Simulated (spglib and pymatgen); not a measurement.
Space group Pnma (No. 62); a = 6.8470 Å, b = 4.3015 Å, c = 7.5047 Å, α = β = γ = 90.00°

| atom | site | symmetry | x | y | z |
|---|---|---|---|---|---|
| Lu | 4c | .m. | 0.0027 | 0.2500 | 0.2960 |
| Ge | 4c | .m. | 0.1907 | 0.2500 | 0.9109 |
| Pt | 4c | .m. | 0.2070 | 0.7500 | 0.0841 |

Problem. Do the factor-group analysis of the Γ-point phonons.

Solution. Point group mmm, 12 atoms in the primitive cell, 36 modes. Γ = 6Ag + 3B1g + 6B2g + 3B3g + 3Au + 6B1u + 3B2u + 6B3u. Acoustic: B1u + B2u + B3u. IR active: 5B1u + 2B2u + 5B3u. Raman active: 6Ag + 3B1g + 6B2g + 3B3g. Silent: 3Au. (Labels as in phonopy's character tables, standard setting.)

Problem. Can this crystal be polar, piezoelectric or chiral, and how many independent tensor components has it?

Solution. 
| Property | Result |
|---|---|
| Point group | mmm |
| Centre of inversion | yes |
| Chiral (Sohncke) group | no |
| Spontaneous polarisation | forbidden |
| Dielectric tensor | 3 independent; non-zero ε11, ε22, ε33 |
| Piezoelectric tensor | all zero |
| Elastic tensor | 9 independent; non-zero C11, C12, C13, C22, C23, C33, C44, C55, C66 |

(Cartesian frame: a along x, b in the xy plane; Voigt indices.)

Structure: Materials Project mp-13580, relaxed with DFT. Analysis: spglib and pymatgen, 0.01 Å.
